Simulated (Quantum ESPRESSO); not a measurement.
A self-consistent single point of BP (R3m, 2 atoms in the cell) with Quantum ESPRESSO.

Level of theory: PBE, PSlibrary ultrasoft (PBE) pseudopotentials (plane waves; Quantum ESPRESSO 7.5).

The change in words: lattice scaled by 0.98; ecutwfc: 40 Ry → 100 Ry; ecutrho: 320 Ry → 700 Ry; pseudopotentials: {B: b_pbe_v1.4.uspp.F.UPF, P: P.pbe-n-rrkjus_psl.1.0.0.UPF} → {B: B.pbe-n-rrkjus_psl.1.0.0.UPF, P: P.pbe-n-rrkjus_psl.1.0.0.UPF}. Reference geometry:
```
CELL_PARAMETERS angstrom
      1.61316    -0.93136     2.63428
      0.00000     1.86271     2.63428
     -1.61316    -0.93136     2.63428
ATOMIC_POSITIONS crystal
  B  0.00633 0.00633 0.00633
  P  0.25000 0.25000 0.25000
```

Reference input (self-consistent single point, DFT, PBE, plane waves, SSSP 1.1.2 efficiency (PBE) pseudopotentials): ecutwfc = 40 Ry; ecutrho = 320 Ry; occupations = smearing; smearing = fermi-dirac; degauss = 0.0036749 Ry; potentials = {B: b_pbe_v1.4.uspp.F.UPF, P: P.pbe-n-rrkjus_psl.1.0.0.UPF}; K_POINTS = automatic 5 5 5 0 0 0; conv_thr = 1e-10 Ry; mixing_beta = 0.4. This run's input differs from it in these lines:

```diff
@@ -11,3 +11,3 @@
    ibrav = 5
-   A = 3.2263161105
+   A = 3.1617897883
    cosAB = 0.500000000000
@@ -15,4 +15,4 @@
    ntyp = 2
-   ecutwfc = 40
-   ecutrho = 320
+   ecutwfc = 100
+   ecutrho = 700
    occupations = 'smearing'
@@ -26,3 +26,3 @@
 ATOMIC_SPECIES
-B     10.8100  b_pbe_v1.4.uspp.F.UPF
+B     10.8100  B.pbe-n-rrkjus_psl.1.0.0.UPF
 P     30.9738  P.pbe-n-rrkjus_psl.1.0.0.UPF
```

The program printed (abridged):

```
     Self-consistent Calculation

     iteration #  1     ecut=   100.00 Ry     beta= 0.40

---- Real-time Memory Report at c_bands before calling an iterative solver
           199 MiB given to the printing process from OS
            42 MiB allocation reported by mallinfo(arena+hblkhd)
------------------

     total energy              =     -20.39768923 Ry
     estimated scf accuracy    <       0.18282768 Ry

     iteration #  2     ecut=   100.00 Ry     beta= 0.40

---- Real-time Memory Report at c_bands before calling an iterative solver
           236 MiB given to the printing process from OS
   [... lines left out ...]

---- Real-time Memory Report at c_bands before calling an iterative solver
           241 MiB given to the printing process from OS
            87 MiB allocation reported by mallinfo(arena+hblkhd)
------------------

     total energy              =     -20.41243103 Ry
     estimated scf accuracy    <          3.5E-10 Ry

     iteration #  9     ecut=   100.00 Ry     beta= 0.40

---- Real-time Memory Report at c_bands before calling an iterative solver
           241 MiB given to the printing process from OS
            88 MiB allocation reported by mallinfo(arena+hblkhd)
------------------
     End of self-consistent calculation

     the Fermi energy is    10.5265 ev

!    total energy              =     -20.41243104 Ry
     estimated scf accuracy    <          8.1E-11 Ry
     smearing contrib. (-TS)   =      -0.00000040 Ry
     internal energy E=F+TS    =     -20.41243064 Ry

     convergence has been achieved in   9 iterations

     Forces acting on atoms (cartesian axes, Ry/au):

     atom    1 type  1   force =     0.00000000    0.00000000   -0.04400388
     atom    2 type  2   force =     0.00000000   -0.00000000    0.04400388

     Total force =     0.062231     Total SCF correction =     0.000000

          total   stress  (Ry/bohr**3)                   (kbar)     P=      102.12
   0.00055306  -0.00000000  -0.00000000           81.36       -0.00       -0.00
   0.00000000   0.00055306   0.00000000            0.00       81.36        0.00
  -0.00000000   0.00000000   0.00097645           -0.00        0.00      143.64

   JOB DONE.
```

The run converged in 9 iterations. Against the reference run the pressure goes from -0.89 to 10.21 GPa, the largest force goes from 1.019 to 1.131 eV/Å and the gap on the mesh goes from 1.020 to 0.926 eV.

The starting cell has typed, rounded lattice constants, without a prior relaxation at this level. Its lattice was rescaled by up to half a per cent. One atom was moved a little off its site on purpose. For this run, on top of that: lattice scaled by 0.98. Forces in this geometry exceed 1 eV/Å.
